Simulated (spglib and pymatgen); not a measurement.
Space group Pnma (No. 62); a = 11.336 Å, b = 4.215 Å, c = 16.842 Å, α = β = γ = 90.00°

| atom | site | symmetry | x | y | z |
|---|---|---|---|---|---|
| Gd | 4c | .m. | 0.1969 | 0.2500 | 0.1883 |
| Gd | 4c | .m. | 0.0467 | 0.2500 | 0.3970 |
| Gd | 4c | .m. | 0.0587 | 0.2500 | 0.7776 |
| Gd | 4c | .m. | 0.1857 | 0.2500 | 0.9688 |
| Si | 4c | .m. | 0.1834 | 0.7500 | 0.3142 |
| Si | 4c | .m. | 0.4792 | 0.2500 | 0.4082 |
| Ni | 4c | .m. | 0.0626 | 0.7500 | 0.0601 |
| Ni | 4c | .m. | 0.2888 | 0.2500 | 0.3464 |
| Bi | 4c | .m. | 0.1633 | 0.2500 | 0.5780 |

Question: Which reflections appear in the electron diffraction pattern down [011]?

Answer: one of each Friedel pair, out to 0.58 1/Å (kinematic intensities, thin crystal, no double diffraction; above 0.5 % of the strongest):

| hkl | g (1/Å) | d (Å) | I (%) |
|---|---|---|---|
| 200 | 0.176 | 5.668 | 12 |
| 2 1 -1 | 0.302 | 3.316 | 23 |
| 2 -1 1 | 0.302 | 3.316 | 23 |
| 400 | 0.353 | 2.834 | 19 |
| 3 1 -1 | 0.360 | 2.775 | 100 |
| 3 -1 1 | 0.360 | 2.775 | 100 |
| 4 1 -1 | 0.429 | 2.329 | 44 |
| 4 -1 1 | 0.429 | 2.329 | 44 |
| 0 2 -2 | 0.489 | 2.045 | 2.0 |
| 5 1 -1 | 0.504 | 1.983 | 25 |
| 5 -1 1 | 0.504 | 1.983 | 25 |
| 600 | 0.529 | 1.889 | 63 |
| 3 2 -2 | 0.556 | 1.798 | 7.6 |
| 3 -2 2 | 0.556 | 1.798 | 7.6 |
| 6 1 -1 | 0.583 | 1.715 | 0.5 |
| 6 -1 1 | 0.583 | 1.715 | 0.5 |

The structure is the DFT-relaxed one (GGA, GGA+U or r2SCAN) of Materials Project entry mp-1213412. Worked out with spglib and pymatgen to 0.01 Å.
